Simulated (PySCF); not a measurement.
Gas-phase reaction: 2 H2SiNH + H2 → N2H2 + 2 SiH3

Energies from PySCF, thermal terms from the rigid-rotor harmonic-oscillator model, ideal gas at 1 bar. † marks an energy on the PBE0/def2-TZVP geometry and frequencies; other levels use their own. MP2 and CCSD(T) freeze the core. Open shells (unrestricted): SiH3 (multiplicity 2); the rest are closed-shell singlets. B3LYP is the form with VWN-RPA correlation. H2SiNH: computed as isolated molecules; such fragments, hydroxides, amides, oligomers or adducts are transient or little studied in the gas. MP2 isn't extrapolated to the basis-set limit; its ΔH°(298 K) is 208.7 kJ in def2-SVP and 278.5 kJ in def2-TZVPP. CCSD(T) isn't extrapolated to the basis-set limit; its ΔH°(298 K) is 180.0 kJ in def2-SVP and 243.3 kJ in def2-TZVPP. The harmonic model lacks anharmonicity and excited electronic states, which grow with temperature; levels with a mode under 35 cm⁻¹ are left out. Warning, large T1 diagnostic: H2SiNH (CCSD(T)/def2-SVP†).

| level | ΔE electronic, kJ | ΔH°(298 K), kJ | ΔS°(298 K), J/K | ΔG°(1600 K), kJ |
|---|---|---|---|---|
| B3LYP/def2-TZVP† | 235 | 239 | 30 | 214 |
| CCSD(T)/def2-SVP† | 176 | 180 | 30 | 155 |
| M06-2X/def2-TZVP† | 237 | 241 | 30 | 216 |
| MP2/def2-SVP† | 204 | 209 | 30 | 184 |
| PBE/def2-SVP | 195 | 198 | 30 | 173 |
| PBE/def2-TZVP† | 232 | 236 | 30 | 211 |
| PBE0/def2-SVP† | 168 | 173 | 30 | 148 |
| PBE0/def2-TZVP | 210 | 215 | 30 | 190 |
| r2SCAN/def2-TZVP† | 230 | 235 | 30 | 210 |
| ωB97M-V/def2-TZVP† | 250 | 255 | 30 | 230 |
ΔH° is lowest at PBE0/def2-SVP† and highest at ωB97M-V/def2-TZVP†. No reference value is set beside these.
